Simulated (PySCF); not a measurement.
Gas-phase reaction: AlBr + Br2 ⇌ AlBr3

Energies from PySCF (xtb for GFN2), thermal terms from the rigid-rotor harmonic-oscillator model, ideal gas at 1 bar. Table values come from the NASA 1993 polynomials. After a fit of one offset per element over all species, the range-separated, M06-2X, PBE0/def2-QZVP and CCSD(T)/def2-TZVPP enthalpies, where run, lie to one side of the table for AlBr (-34 kJ/mol), AlBr3 (-15 kJ/mol): a fault of the table's entry, another state or a shared error of the levels is possible; this was not checked at source. † marks an energy on the PBE0/def2-TZVP geometry and frequencies; other levels use their own. MP2 freezes the core. 6-31G* has spherical d functions here. All species are closed-shell singlets. Br: all electrons, no relativistic terms. MP2 isn't extrapolated to the basis-set limit; its ΔH°(298 K) is -492.5 kJ in def2-SVP and -488.5 kJ in def2-TZVPP. The harmonic model lacks anharmonicity and excited electronic states, which grow with temperature; levels with a mode under 35 cm⁻¹ are left out. Soft modes under 120 cm⁻¹ make the harmonic entropy rough for AlBr3. The table's entry may be an old estimate for AlBr, AlBr3 (not checked at source).

log10 K (1 bar standard state):

```tsv
T (K)	table	GFN2-xTB	HF/6-31G*	MP2/def2-SVP†
500	40.7	44.3	40.8	44.4
1000	16.9	18.8	16.9	18.8
1400	10.2	11.5	10.2	11.5
1600	8.1	9.3	8.0	9.3
1800	6.5	7.6	6.4	7.5
```
Ten kJ in ΔG° is worth 1.04 decades in K at 500 K and 0.29 at 1800 K.
